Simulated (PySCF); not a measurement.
Gas-phase reaction: 3 CH₃SH + H₂ + C₃H₄ (cyclic) ⇌ 3 (CH₃)₂S

Method: PySCF energies (xtb for GFN2) plus ideal-gas RRHO corrections (1 bar). † marks an energy on the PBE0/def2-TZVP geometry and frequencies; other levels use their own. MP2 freezes the core. 6-31G* has spherical d functions here. All species are closed-shell singlets. B3LYP is the form with VWN-RPA correlation. MP2 isn't extrapolated to the basis-set limit; its ΔH°(298 K) is -311.8 kJ in def2-SVP and -333.9 kJ in def2-TZVPP. The harmonic model lacks anharmonicity and excited electronic states, which grow with temperature; levels with a mode under 35 cm⁻¹ are left out. Internal rotation in CH₃SH, (CH₃)₂S is treated as a harmonic vibration of one conformer, which makes the entropy rough.

| level | ΔE electronic, kJ | ΔH°(298 K), kJ | ΔS°(298 K), J/K | ΔG°(1000 K), kJ |
|---|---|---|---|---|
| B3LYP/def2-TZVP† | -360 | -311 | -283 | -24 |
| BLYP/def2-TZVP† | -337 | -288 | -283 | -1 |
| GFN2-xTB | -390 | -334 | -276 | -54 |
| HF/6-31G* | -407 | -352 | -285 | -62 |
| MP2/def2-SVP† | -361 | -312 | -283 | -24 |
| PBE0/def2-SVP† | -386 | -338 | -283 | -50 |
| LDA/def2-TZVP† | -428 | -379 | -283 | -92 |
ΔH° is lowest at LDA/def2-TZVP† and highest at BLYP/def2-TZVP†. No reference value is set beside these.
